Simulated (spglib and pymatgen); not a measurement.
## Sr$_{5}$(Br$_{4}$Cl)$_{2}$: one structure

This cell was written in a non-standard basis with a shifted origin.

```cif
data_Br16Cl4Sr10
_chemical_formula_sum 'Br16 Cl4 Sr10'
_space_group_name_H-M_alt 'P 1'
_space_group_IT_number 1
_cell_length_a 13.51544
_cell_length_b 11.52698
_cell_length_c 7.05661
_cell_angle_alpha 90.000
_cell_angle_beta 58.526
_cell_angle_gamma 90.000
loop_
_space_group_symop_operation_xyz
  'x, y, z'
loop_
_atom_site_label
_atom_site_type_symbol
_atom_site_fract_x
_atom_site_fract_y
_atom_site_fract_z
_atom_site_occupancy
Br1 Br 0.23341 0.17574 0.77635 1
Br2 Br 0.60834 0.55797 0.66852 1
Br3 Br 0.41484 0.18087 0.11622 1
Br4 Br 0.10834 0.05797 0.42272 1
Br5 Br 0.53774 0.87437 0.99332 1
Br6 Br 0.03261 0.55580 0.76555 1
Br7 Br 0.73124 0.25147 0.54562 1
Br8 Br 0.91484 0.68087 0.36202 1
Br9 Br 0.23124 0.75147 0.29982 1
Br10 Br 0.41267 0.75660 0.59709 1
Br11 Br 0.91267 0.25660 0.88549 1
Br12 Br 0.61347 0.37654 0.18469 1
Br13 Br 0.73341 0.67574 0.06475 1
Br14 Br 0.11347 0.87654 0.89629 1
Br15 Br 0.03774 0.37437 0.23912 1
Br16 Br 0.53261 0.05580 0.47715 1
Cl1 Cl 0.82304 0.96617 0.08092 1
Cl2 Cl 0.82304 0.96617 0.58092 1
Cl3 Cl 0.32304 0.46617 0.08092 1
Cl4 Cl 0.32304 0.46617 0.58092 1
Sr1 Sr 0.68036 0.12079 0.97451 1
Sr2 Sr 0.66842 0.82349 0.48463 1
Sr3 Sr 0.46572 0.31155 0.68733 1
Sr4 Sr 0.97766 0.10885 0.17539 1
Sr5 Sr 0.47766 0.60885 0.17721 1
Sr6 Sr 0.16842 0.32349 0.48645 1
Sr7 Sr 0.82304 0.46617 0.22269 1
Sr8 Sr 0.32304 0.96617 0.43915 1
Sr9 Sr 0.96572 0.81155 0.68915 1
Sr10 Sr 0.18036 0.62079 0.97269 1
```

Question: Reduce this cell to its standard setting and name the space group.

Answer: Tetragonal, point group 4/m, Pearson symbol tP30; the primitive cell holds 30 atoms. Sites, in one of the equivalent choices of origin:

Space group P4/n, origin choice 1 (No. 85); a = b = 11.5270 Å, c = 7.0566 Å, α = β = γ = 90.00°

```csv
atom,site,symmetry,x,y,z
Sr,2c,4..,0.5000,0.0000,0.1418
Sr,8g,1,0.3454,0.3573,0.2491
Br,8g,1,0.0896,0.2904,0.1058
Br,8g,1,0.2853,0.0918,0.3729
Cl,2b,-4..,0.5000,0.5000,0.5000
Cl,2a,-4..,0.0000,0.0000,0.0000
```

The structure is the DFT-relaxed one (GGA, GGA+U or r2SCAN) of Materials Project entry mp-28021. Analysis: spglib and pymatgen, 0.01 Å.
